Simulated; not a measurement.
Habitual settings against a tight run: InPt (P1, 10 atoms in the cell)

Self-consistent single point.

```yaml
crystal:
  lattice:
    - [6.62068, -2.22455, 0.00000]
    - [6.62068, 2.22455, 0.00000]
    - [-4.20222, 0.00000, 6.42034]
  atoms:
    - { symbol: In, position: [0.49516, 0.50859, 0.49538] }
    - { symbol: In, position: [0.85106, 0.85501, 0.14973] }
    - { symbol: In, position: [0.16619, 0.12863, 0.84071] }
    - { symbol: In, position: [0.61858, 0.64338, 0.25090] }
    - { symbol: In, position: [0.37698, 0.36891, 0.76377] }
    - { symbol: Pt, position: [0.00535, 0.00561, 0.01194] }
    - { symbol: Pt, position: [0.73714, 0.73372, 0.74034] }
    - { symbol: Pt, position: [0.26147, 0.25225, 0.25577] }
    - { symbol: Pt, position: [0.87860, 0.90351, 0.55598] }
    - { symbol: Pt, position: [0.10948, 0.10040, 0.43548] }
```

Method: PBEsol, PAW files made with PBE (plane waves).

Base settings: basis.ecutwfc = 420 eV; kpoints.mp_grid.grid = 4 4 3; hamiltonian.xc = pbesol; hamiltonian.pseudopotentials = {kind: paw} (the program's default PAW files); scf.occupations.method = methfessel_paxton; scf.occupations.width = 0.05 eV.

Tight run (finer mesh or higher cutoff; not a proven limit): basis.ecutwfc: 420 eV → 590 eV; kpoints.mp_grid.grid: 4 4 3 → 6 6 5; scf.convergence.dr2_threshold: default (1e-07 eV) → 1e-09 eV. It gave Fermi level (on the code's own zero) 16.39 eV; pressure -1.86 GPa; largest force (vector length) 1.049 eV/Å.

Quick runs, as changes from the base:
- A: the base itself
- B: basis.ecutwfc: 420 eV → 210 eV; kpoints.mp_grid.grid: 4 4 3 → 2 2 2; scf.occupations.method: methfessel_paxton → cold; scf.occupations.width: 0.05 eV → 0.272 eV; scf.convergence.dr2_threshold: default (1e-07 eV) → 0.001 eV
- C: basis.ecutwfc: 420 eV → 250 eV; kpoints.mp_grid.grid: 4 4 3 → 1 1 1; hamiltonian.xc: pbesol → lda [LDA (PW92)]

Energies are extrapolated to zero smearing width, which holds to low order in the width alone.

Dashes: energy of C, another energy zero.

† marks runs with another functional, U, potentials or spin treatment: their distance from the tight run is not a convergence error alone.

The count of work is k-points × plane waves × bands × iterations; it is no time. 

Pressures in the table are the program's without its Pulay estimate, at a fixed set of plane waves; the tight run's value above holds the estimate.

The starting cell comes from a database of computed structures (which also holds hypothetical and non-ambient phases and stackings), without a prior relaxation at this level. Its atoms were displaced at random from the sites of space group no. 12. Spin polarisation is off. In the base run, forces exceed 1 eV/Å. Without a gap this mesh is coarse (it stands for a supercell whose shortest vector is 18 Å).

```csv
run,energy less tight (meV/atom),pressure less tight (GPa),largest miss in a force vector (eV/Å),count of work / tight
A,1.9,-0.10,0.159,0.14
B,4999.1,-231.99,1.246,0.0093
C†,–,-61.23,1.107,0.0020
```

Among the runs at the tight run's level, the energy misses run from 1.9 to 4999.1 meV/atom.

Left out of this page: 3 runs of the series outside the window shown, repeating another row's setting, or not comparable.

Keys are those of the program.
